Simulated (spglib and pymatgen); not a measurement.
An unreduced description of a crystal follows.

```
CELL_PARAMETERS angstrom
      9.13492     5.08473     2.28468
      2.08446     3.87018     5.69228
      4.87944    -2.69767     9.13426
ATOMIC_POSITIONS crystal
  Au 0.49059 0.25848 0.57478
  Au 0.73167 0.46674 0.07478
  Au 0.99059 0.46674 0.81586
  Au 0.73167 0.01740 0.07478
  Au 0.23167 0.22566 0.31586
  Au 0.99059 0.01740 0.81586
  Au 0.23167 0.77632 0.31586
  Au 0.49059 0.70782 0.57478
  In 0.86113 0.49207 0.44532
  In 0.36113 0.49207 0.94532
  In 0.36113 0.99207 0.94532
  In 0.86113 0.99207 0.44532
  Lu 0.04409 0.87615 0.12828
  Lu 0.01783 0.42867 0.10202
  Lu 0.51783 0.24207 0.28862
  Lu 0.54409 0.74207 0.26236
  Lu 0.70443 0.05547 0.78862
  Lu 0.67817 0.60799 0.76236
  Lu 0.17817 0.74207 0.62828
  Lu 0.20443 0.24207 0.60202
```

Find the space group, the conventional cell and the occupied Wyckoff positions.

Tetragonal, point group 4/mmm, Pearson symbol tP20; the primitive cell holds 20 atoms. Sites, in one of the equivalent choices of origin:

Space group P4₂/mnm (No. 136); a = b = 7.9244 Å, c = 7.1920 Å, α = β = γ = 90.00°

| atom | site | symmetry | x | y | z |
|---|---|---|---|---|---|
| Lu | 4f | m.2m | 0.3433 | 0.3433 | 0.0000 |
| Lu | 4g | m.2m | 0.3170 | 0.3170 | 0.5000 |
| In | 4d | -4.. | 0.0000 | 0.5000 | 0.2500 |
| Au | 8j | ..m | 0.1295 | 0.1295 | 0.2247 |

The structure is the DFT-relaxed one (GGA, GGA+U or r2SCAN) of Materials Project entry mp-1105797. Analysis: spglib and pymatgen, 0.01 Å.
